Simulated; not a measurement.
# 1T-GeClBr bilayer (like faces together) in a perpendicular field

What dipole does a perpendicular field induce in the 1T-GeClBr bilayer (like faces together), and does the gap follow? A positive field points along +c.

Method: plane-wave DFT, PBE-D3(BJ), built-in PAW, in the first sound run; inputs show where later runs differ.

## 1. Set-up

The cell holds 6 atoms: 2 Br, 2 Ge and 2 Cl. Its edges and angles: a = 3.164 Å, b = 3.164 Å, c = 47.969 Å, α = 90.0°, β = 90.0°, γ = 120.0°. Regions: layer 1: 1T-GeClBr, 3 atoms (1 Br, 1 Ge and 1 Cl); layer 2: 1T-GeClBr, 3 atoms (1 Br, 1 Ge and 1 Cl). Vacuum lies along c.

Structure file:

```cif
data_structure
_symmetry_space_group_name_H-M 'P 1'
_symmetry_Int_Tables_number 1
_cell_length_a 3.1636
_cell_length_b 3.1636
_cell_length_c 47.9690
_cell_angle_alpha 90.000
_cell_angle_beta 90.000
_cell_angle_gamma 120.000
_cell_volume 415.78
loop_
_atom_site_label
_atom_site_type_symbol
_atom_site_fract_x
_atom_site_fract_y
_atom_site_fract_z
_atom_site_occupancy
Br1 Br 0.66667 0.33333 0.41172 1
Ge2 Ge 0.00000 0.00000 0.44288 1
Cl3 Cl 0.33333 0.66667 0.46769 1
Br4 Br 0.00000 0.00000 0.58828 1
Ge5 Ge 0.33333 0.66667 0.55712 1
Cl6 Cl 0.66667 0.33333 0.53231 1
```

## 2. Relaxation

The starting cell is a guess, so the in-plane lattice and the atoms are relaxed first, with the slab cut off from its images along the normal.

Input file input.yaml:

```yaml
crystal:
  lattice:
    - [3.16364, 0.0, 0.0]
    - [-1.58182, 2.7397926084, 0.0]
    - [0.0, 0.0, 47.9689877959]
  atoms:
    - { symbol: Br, position: [0.6666666667, 0.3333333333, 0.4117243433] }
    - { symbol: Ge, position: [0.0, 0.0, 0.4428789388] }
    - { symbol: Cl, position: [0.3333333333, 0.6666666667, 0.4676874566] }
    - { symbol: Br, position: [0.0, 0.0, 0.5882756567] }
    - { symbol: Ge, position: [0.3333333333, 0.6666666667, 0.5571210612] }
    - { symbol: Cl, position: [0.6666666667, 0.3333333333, 0.5323125434] }
  periodic: [true, true, false]
kpoints:
  mp_grid: { grid: [12, 12, 1] }
hamiltonian:
  xc: pbe
  dispersion: d3bj
scf:
  occupations: { method: fermi_dirac, width: 0.05 }
  convergence: { dr2_threshold: 1.0e-09 }
relax:
  f_tol: 0.004
  max_steps: 90
  cell: {}
output:
  write_potential: true
  write_density: true
  volumetric_format: npy
```

On the command line:

```console
> dft run input.yaml --threads 4 --pin off --max-ram 6144MiB --backend cpu --events-out ev --progress --plain --runs-dir out
```

The runs that follow: single point, field 0, start network; single point, field 0.1 V/Å; atoms held, field -0.1 V/Å; single point, field 0.5 V/Å; atoms held, field -0.3 V/Å; response, atoms held; with spin-orbit coupling, k-mesh 12×12×1; with spin-orbit coupling, k-mesh 12×12×1, field 0.2 V/Å; spin splitting near the zone centre; the same run with other settings: scf.n_extra_bands = 8; varying the input. Settings of the main run: cutoff 420 eV, 18×18×1 k-mesh, smearing width 0.02585 eV, 2 layers, stack 1T-GeClBr bilayer (like faces together), PAW set soft 2.

Before running: what should come out for the gap without field; and equivalent conductor thickness, atoms held?

The induced dipole equals that of a perfect conductor 9.10 Å thick, while the outer atoms lie 9.16 Å apart; an out-of-plane ε follows only once a thickness t is chosen, by 1 − 1/ε = 9.10 Å / t. The two faces differ: the vacuum level above lies 0.02 eV higher than the one below. The gap goes from 2.52 eV to 1.69 eV at 0.5 V/Å. In a field the lowest empty level of a wide-gap layer can be a state in the vacuum, whose place depends on the cell.

- gap without field: 2.52 eV
- ionisation energy, upper face: 6.60 eV
- electron affinity, upper face: 4.08 eV
- step between the vacuum levels: 0.0204 eV
- equivalent conductor thickness, atoms held: 9.10 Å
- largest split over 2k that stays linear in k at 0.2 V/Å: 0.865 eV Å

With the field reversed the gap is 2.08 eV at -0.3 V/Å. Semilocal functionals give gaps that are too small, and excitons are not included. The field series itself is without spin-orbit coupling.

Measured cost of this study's runs, whether or not they are used above (GeBrCl, 6 atoms, cutoff 420 eV), all on 4 threads of Arm Neoverse V1, shared host:

| run | level | k-mesh | runs | wall time |
| --- | --- | --- | --- | --- |
| cell relaxation | PBE-D3(BJ) | 12×12×1 | 1 | 2.9 min |
| SCF, bands and DOS | PBE-D3(BJ) | 18×18×1 | 2 | 31 to 35 s each |
| SCF and bands | PBE-D3(BJ) | 18×18×1 | 3 | 25 to 26 s each |
| SCF and bands | PBE, spin-orbit | 12×12×1 | 2 | 99 s to 2.1 min each |
| SCF and bands (altered settings) | PBE-D3(BJ) | 18×18×1 | 1 | 28 s |

[Logs are printed without paths, hosts, clocks, repeated set-up lines and the standing remarks that a program may print on its own settings, such as how far it seeks lower states.]

[Hosts, paths, dates, database ids (printed as entryN), source tags and the programs' standing remarks are cut or masked in the printed files.]

[Maps of the electrostatic potential energy from the program leave out the sawtooth potential of an applied field or a dipole correction, so their vacuum need not be flat; planar profiles and work functions include it.]
